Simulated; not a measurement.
# Unnamed-code run on MgCrO3 (P6_3/mmc, 10 atoms in the cell): self-consistent single point

Method: PBE (plane waves, PAW; the unnamed code).

Input:

Input for the unnamed code:
```yaml
# MgCrO3
crystal:
  lattice:
    - [5.39389300, 0.00000000, 0.00000000]
    - [-2.69694600, 4.67124800, 0.00000000]
    - [0.00000000, 0.00000000, 4.60828100]
  atoms:
    - { symbol: Mg, position_ang: [-0.00000236, 3.11416689, 3.45621075] }
    - { symbol: Mg, position_ang: [2.69694936, 1.55708111, 1.15207025] }
    - { symbol: Cr, position_ang: [0.00000000, 0.00000000, 0.00000000], spin: 3.0 }
    - { symbol: Cr, position_ang: [0.00000000, 0.00000000, 2.30414050], spin: 3.0 }
    - { symbol: O, position_ang: [0.00000015, 1.36587292, 1.15207025] }
    - { symbol: O, position_ang: [1.51406619, 3.98831154, 1.15207025] }
    - { symbol: O, position_ang: [-1.51406534, 3.98831154, 1.15207025] }
    - { symbol: O, position_ang: [2.69694685, 3.30537508, 3.45621075] }
    - { symbol: O, position_ang: [1.18288081, 0.68293646, 3.45621075] }
    - { symbol: O, position_ang: [4.21101234, 0.68293646, 3.45621075] }
kpoints:
  mp_grid: { grid: [6, 6, 6] }
hamiltonian:
  xc: pbe
  pseudopotentials: { kind: paw }
magnetization:
  spin_polarized: true
scf:
  occupations: { method: methfessel_paxton, width: 0.1 }
output:
  forces: true
  eigenvalues: true
  stress: true
```

The program printed (abridged):

```
WARN the atoms were moved onto the symmetric positions of the space group found under crystal.symmetry.tolerance 1.0e-5 (fractional …
WARN basis.ecutwfc = 420 eV, the default
WARN dft: RAYON_NUM_THREADS=1 ignored (pool sized by the plan → 1); use --threads N
Pseudopotentials: kind: paw
Pseudopotential: Mg, paw, valence charge 10
Pseudopotential: Cr, paw, valence charge 14
Pseudopotential: O, paw, valence charge 6
Crystal: 10 atoms, lattice volume = 116.111 Å³
Basis set: ecut = 420 eV, 2217 PW (Γ), exchange–correlation on 80×80×64 points (8 copies of the dense FFT grid, shifted against one another)
Bands: 55, of which v1, the nominal top of the filled ones, is band 42 counted from 1 (41 counted from 0)
Symmetry: 24 space group operations
Space group: P63/mmc (ITA 194), of the structure as read, at distance tolerance 4.9e-5 Å
Magnetic group: BNS 194.263 (UNI 1493), of the structure as read, at distance tolerance 4.9e-5 Å
k-points: 28 of 216
Initial density: superposition of atomic densities (chi_scale 0.1, normalization cell, long waves kept (reshape's long-wave potential 0.02 eV rms))
Starting moments: Σ|m| = 6 μB on 2 of 10 sites
Initial wavefunctions: pseudopotential atomic-orbital guess
Eigensolver: davidson
Functional: x = pbe(κ = 0.804, μ = 0.2195149727645171), c = pbe(β = 0.06672455060314922)
SCF iter   1: F=—  HF=-14011.346600 eV  |F-HF|=—  |Δ(HF+E_count)|=         —  Δρ=6.81e-2 (↑6.81e-2 ↓5.34e-2)  dr2=7.64e0  dr2_m=2.22e0  M=2.974 μB ∫|m|=3.199 μB  β_m=0.30  ethr=3.10e-3  ⟨swp⟩=6.0  Hψ=12006  notcnv=0  defer=19
Mixer restart at iter 1: flushing history
all-band conjugate gradients solve this SCF's bands
preconditioner: auto → Kerker (q_TF=auto, 2.585 Å⁻¹)
spin=Collinear: Kerker preconditioning applied to the charge; magnetization (m = ρ↑ − ρ↓) channel mixes plain (no charge-response kernel on spin).
SCF iter   2: F=—  HF=-14008.067435 eV  |F-HF|=—  |Δ(HF+E_count)|=    3.28e0  Δρ=3.82e-2 (↑3.78e-2 ↓3.82e-2)  dr2=3.13e0  dr2_m=9.16e-1  M=3.084 μB ∫|m|=3.305 μB  β_m=0.49  ethr=3.10e-3  ⟨swp⟩=2.8  Hψ=5308  notcnv=0  defer=285
   [... lines left out ...]
SCF iter  14: F=—  HF=-14006.865137 eV  |F-HF|=—  |Δ(HF+E_count)|=   2.52e-6  S|Δr|=    0.00e0  Δρ=3.77e-5 (↑3.77e-5 ↓2.49e-5)  dr2=2.90e-7  dr2_m=1.02e-6  M=3.020 μB ∫|m|=3.188 μB  β_m=0.71  ethr=4.24e-9  ⟨swp⟩=2.0  Hψ=4829  notcnv=0  defer=289
SCF iter  15: F=—  HF=-14006.865139 eV  |F-HF|=—  |Δ(HF+E_count)|=   1.98e-6  S|Δr|=    0.00e0  Δρ=7.07e-6 (↑6.07e-6 ↓7.07e-6)  dr2=3.27e-7  dr2_m=5.88e-9  M=3.014 μB ∫|m|=3.183 μB  β_m=0.85  ethr=1.19e-10  ⟨swp⟩=10.7  Hψ=13994  notcnv=0
SCF iter  16: F=—  HF=-14006.865139 eV  |F-HF|=—  |Δ(HF+E_count)|=   6.63e-8  S|Δr|=    0.00e0  Δρ=4.77e-6 (↑4.76e-6 ↓4.77e-6)  dr2=5.52e-8  dr2_m=1.68e-8  M=3.014 μB ∫|m|=3.183 μB  β_m=0.91  ethr=1.19e-10  ⟨swp⟩=2.1  Hψ=9953  notcnv=0
SCF iter  17: F=-14006.865139 eV  HF=-14006.865139 eV  |F-HF|=1.38e-8  |Δ(HF+E_count)|=   4.43e-9  S|Δr|=    0.00e0  Δρ=2.00e-6 (↑2.00e-6 ↓1.80e-6)  dr2=1.90e-8  dr2_m=1.26e-10  M=3.013 μB ∫|m|=3.183 μB  ethr=6.58e-11  ⟨swp⟩=3.1  Hψ=7980  notcnv=0
SCF 1 converged in 17 iterations: F = -14006.865139 eV  dr2 = 1.90e-8
Stability not checked (fill_not_monotonic)
SCF converged after 17 iterations
Magnetization: 3.0131 μB (43.5066 up, 40.4934 down)
Absolute magnetization: 3.1837 μB (∫|ρ↑−ρ↓|, with the PAW one-centre terms)
Spin contamination: 0.0333 ħ² per cell (⟨S²⟩ above its minimum at these occupations)
Per-site moments (μB) at R_I (Å): [(0.027096234580793452, 1.1152829125898205), (0.027096234580793466, 1.1152829125898203), (1.1360526408336835, 0.7370804625954673), (1.1360526408336826, 0.7370804625954673), (-0.006218473249375474, [...]
Free energy (F): -14006.865139 eV
Harris-Foulkes:  -14006.865139 eV  (|F-HF|=1.38e-8)
Internal energy: -14006.860713 eV  (E = F + TS)
E sigma→0 (E₀):  -14006.864032 eV
Entropy (-TS):   -0.004426 eV (-0.443 meV/atom)
Fermi energy:    9.115546 eV
--- Per-component energies (eV) ---
  E_band       = -1314.537193
  E_kinetic    = 1901.835000
  E_local      = -10405.548763  (includes V_loc(G=0)·N_el)
  E_nonlocal   = 638.186943
  E_hartree    = 4151.880996
  E_xc         = -782.911956
  E_vxc        = -1000.092232  (∫ρ·V_xc dr)
  E_paw        = -3925.646357  (= ΣΔE_a)
  E_vpaw       = -752.703020  (= ΣTr[D̂ρ^β])
  E_aug_tail   = 0.015005  (compensation charges beyond the density's cutoff)
  E_ewald      = -5584.671580
  E_smearing   = -0.004426  (= −TS)
  E_closure    = -0.000000  (closes the sum)
  Σ components = -14006.865139   (vs F -14006.865139, Δ=0.00e0)
--- Forces (eV/Å), atoms counted from 1 ---
  atom   1  Mg     0.00000000     0.00000000    -0.00000000
  atom   2  Mg    -0.00000000    -0.00000000     0.00000000
  atom   3  Cr    -0.00000000    -0.00000000    -0.00000000
  atom   4  Cr    -0.00000000     0.00000000     0.00000000
  atom   5  O      0.00000028     5.26095167    -0.00000000
  atom   6  O     -4.55611794    -2.63047559    -0.00000000
  atom   7  O      4.55611766    -2.63047608     0.00000000
   [... lines left out ...]
--- Stress (GPa, compression-positive) ---
       15.735322      -0.000000       0.000000
        0.000000      15.735322       0.000000
        0.000000       0.000000      27.580069
  P = ⅓ Tr σ = 19.6836 GPa (196.836 kbar)
  The stress holds the Pulay correction. Without it, at fixed plane waves, as pw.x and ABINIT print it: P = 19.0704 GPa
--- Band table (eV; the first three rows and the last of 56) ---
  k-point 0 ↑: bands = ["-69.1902", "-69.1901", "-64.4911", "-64.2851", "-36.5725", "-35.9594", "-35.9584", "-35.9387", "-35.9387", "-35.9342", "-35.9342", "-35.9132", "-35.9132", "-35.6999", "-35.6999", "-35.2510", "-11.3607", "-9.8757", "-9.8757", [...]
  k-point 1 ↑: bands = ["-69.1902", "-69.1901", "-64.4775", "-64.2991", "-36.4885", "-35.9594", "-35.9585", "-35.9365", "-35.9365", "-35.9342", "-35.9342", "-35.9011", "-35.9011", "-35.7149", "-35.7149", "-35.3446", "-11.2391", "-9.8278", "-9.8278", [...]
  k-point 2 ↑: bands = ["-69.1901", "-69.1901", "-64.4402", "-64.3372", "-36.2559", "-35.9592", "-35.9587", "-35.9347", "-35.9347", "-35.9341", "-35.9341", "-35.8637", "-35.8637", "-35.7553", "-35.7553", "-35.5960", "-10.9022", "-9.9283", "-9.6985", [...]
  k-point 27 ↓: bands = ["-69.1781", "-69.1781", "-62.8492", "-62.8492", "-35.9461", "-35.9461", "-35.9203", "-35.9203", "-35.9203", "-35.9203", "-34.7751", "-34.7751", "-34.1565", "-34.1565", "-34.1565", "-34.1565", "-10.2369", "-10.2369", [...]
```

The run converged in 17 iterations.

The starting cell was generated: these elements placed on a structure prototype, without a prior relaxation; it need not be a known phase or ordering of this composition. The magnetic order is the one reached from the typed start; others were not searched systematically. With a pressure of about 20 GPa the cell is away from its equilibrium volume at this level. Forces in this geometry exceed 1 eV/Å. The unnamed code's pressure includes its estimate of the finite-basis (Pulay) stress. Without the estimate this run gives 19.07 GPa.
